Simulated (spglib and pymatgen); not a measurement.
```cif
data_Pd12Si12Tb12
_chemical_formula_sum 'Tb12 Si12 Pd12'
_space_group_name_H-M_alt 'Pnma'
_space_group_IT_number 62
_space_group_name_Hall '-P 2ac 2n'
_cell_length_a 21.02049
_cell_length_b 4.33174
_cell_length_c 7.44175
_cell_angle_alpha 90.000
_cell_angle_beta 90.000
_cell_angle_gamma 90.000
loop_
_space_group_symop_operation_xyz
  'x, y, z'
  '-x, -y, -z'
  '-x+1/2, -y, z+1/2'
  'x+1/2, y, -z+1/2'
  'x+1/2, -y+1/2, -z+1/2'
  '-x+1/2, y+1/2, z+1/2'
  '-x, y+1/2, -z'
  'x, -y+1/2, z'
loop_
_atom_site_label
_atom_site_type_symbol
_atom_site_symmetry_multiplicity
_atom_site_Wyckoff_symbol
_atom_site_fract_x
_atom_site_fract_y
_atom_site_fract_z
_atom_site_occupancy
Tb1 Tb 4 c 0.16740 0.75000 0.20680 1
Tb2 Tb 4 c 0.16610 0.25000 0.79420 1
Tb3 Tb 4 c 0.00120 0.25000 0.71270 1
Si1 Si 4 c 0.07210 0.25000 0.09200 1
Si2 Si 4 c 0.27140 0.25000 0.08680 1
Si3 Si 4 c 0.39530 0.25000 0.08820 1
Pd1 Pd 4 c 0.23700 0.25000 0.41760 1
Pd2 Pd 4 c 0.43710 0.25000 0.41780 1
Pd3 Pd 4 c 0.09360 0.25000 0.42150 1
```

How many optical modes are there at Γ, of which symmetry, and which show in IR and Raman spectra?

Point group mmm, 36 atoms in the primitive cell, 108 modes. Γ = 18Ag + 9B1g + 18B2g + 9B3g + 9Au + 18B1u + 9B2u + 18B3u. Acoustic: B1u + B2u + B3u. IR active: 17B1u + 8B2u + 17B3u. Raman active: 18Ag + 9B1g + 18B2g + 9B3g. Silent: 9Au. (Labels as in phonopy's character tables, standard setting.)

Structure: Materials Project mp-1208374, relaxed with DFT. Worked out with spglib and pymatgen to 0.01 Å.
